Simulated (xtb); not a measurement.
CH₄GeO₂, SMILES O=[CH][GeH2][OH]. All values are semi-empirical tight-binding results from xtb (GFN2-xTB unless named), good for trends rather than for accurate numbers. Geometry: GFN2-xTB. This is a generated structure with no PubChem entry under its InChIKey; it may be hypothetical. One conformer was computed; it need not be the lowest.

Optimised geometry:

Bond lengths (Å): O1–C2 1.196, C2–Ge3 2.019, C2–H5 1.112, Ge3–O4 1.745, Ge3–H6 1.502, Ge3–H7 1.512, O4–H8 0.955. Angles (°): O1–C2–Ge3 124.7, O1–C2–H5 120.3, Ge3–C2–H5 114.9, C2–Ge3–O4 106.8, C2–Ge3–H6 114.3, C2–Ge3–H7 112.9, O4–Ge3–H6 99.9, O4–Ge3–H7 109.3, H6–Ge3–H7 112.6, Ge3–O4–H8 118.6.
Charge 0, spin multiplicity 1.

For metal compounds this method's bond lengths and energies can be far off.

Question: Estimate the properties. (The exact figures need the calculation; the answer reports its results.)

Answer: 
- orbital gap: 2.69 eV
- zero-point energy: 27.3 kcal/mol
- G − E(el) at 298.15 K (modified RRHO): 8.2 kcal/mol

Computed atomic charges and the Wiberg bond orders between heavy atoms:
charges (e) O1 -0.28, C2 0.15, Ge3 0.20, O4 -0.44, H5 0.04, H6 0.01, H7 0.01, H8 0.31. Bond orders O1–C2 2.00, C2–Ge3 0.77, Ge3–O4 1.22.
